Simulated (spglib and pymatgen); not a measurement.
Space group P2₁/m (No. 11); a = 4.4319 Å, b = 5.4236 Å, c = 6.4499 Å, α = 90.00°, β = 106.73°, γ = 90.00°

```json
[
 {"atom": "Eu", "site": "2e", "symmetry": "m", "x": "0.6605", "y": "0.2500", "z": "0.2998"},
 {"atom": "Se", "site": "2e", "symmetry": "m", "x": "0.0681", "y": "0.7500", "z": "0.1528"},
 {"atom": "O", "site": "2e", "symmetry": "m", "x": "0.3309", "y": "0.2500", "z": "0.8875"},
 {"atom": "O", "site": "4f", "symmetry": "1", "x": "0.1822", "y": "0.5095", "z": "0.3320"}
]
```

### Question
Decompose the zone-centre vibrations into irreducible representations and say which are IR or Raman active.

### Answer
Point group 2/m, 10 atoms in the primitive cell, 30 modes. Γ = 9Ag + 6Bg + 6Au + 9Bu. Acoustic: Au + 2Bu. IR active: 5Au + 7Bu. Raman active: 9Ag + 6Bg. Silent: none. (Labels as in phonopy's character tables, standard setting.)

Structure: Materials Project mp-755177, relaxed with DFT. By spglib and pymatgen, symprec 0.01 Å.
